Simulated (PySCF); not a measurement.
Gas-phase reaction: 2 C₂H₅F = 2 HF + C₄H₈ (isobutene)

Energies from PySCF, thermal terms from the rigid-rotor harmonic-oscillator model, ideal gas at 1 bar. † marks an energy on the PBE0/def2-TZVP geometry and frequencies; other levels use their own. MP2 freezes the core. 6-31G* has spherical d functions here. All species are closed-shell singlets. B3LYP is the form with VWN-RPA correlation. MP2 isn't extrapolated to the basis-set limit; its ΔH°(298 K) is 5.5 kJ in def2-SVP and -24.9 kJ in def2-TZVPP. The harmonic model lacks anharmonicity and excited electronic states, which grow with temperature; levels with a mode under 35 cm⁻¹ are left out. Internal rotation in C₂H₅F, C₄H₈ (isobutene) is treated as a harmonic vibration of one conformer, which makes the entropy rough.

ΔH° and ΔS° at 298 K: B3LYP/6-31G* 105 kJ, 110 J/K; HF/6-31G* 84 kJ, 110 J/K; MP2/def2-SVP† 6 kJ, 110 J/K; PBE/def2-SVP 66 kJ, 111 J/K; PBE0/def2-QZVP† 8 kJ, 110 J/K.

Problem. With the heat capacities included, give log10 K (1 bar) at 600, 1000, 1200, 1400, 2500 K from B3LYP/6-31G*, HF/6-31G*, MP2/def2-SVP†, PBE/def2-SVP, PBE0/def2-QZVP†.

Solution. 
```
T (K)  B3LYP/6-31G*  HF/6-31G*  MP2/def2-SVP†  PBE/def2-SVP  PBE0/def2-QZVP†
-----  ------------  ---------  -------------  ------------  ---------------
600            -3.1       -1.3            5.5           0.3              5.3
1000            0.8        1.9            6.0           2.9              5.8
1200            1.8        2.7            6.1           3.5              6.0
1400            2.5        3.3            6.2           4.0              6.1
2500            4.3        4.8            6.3           5.1              6.3
```
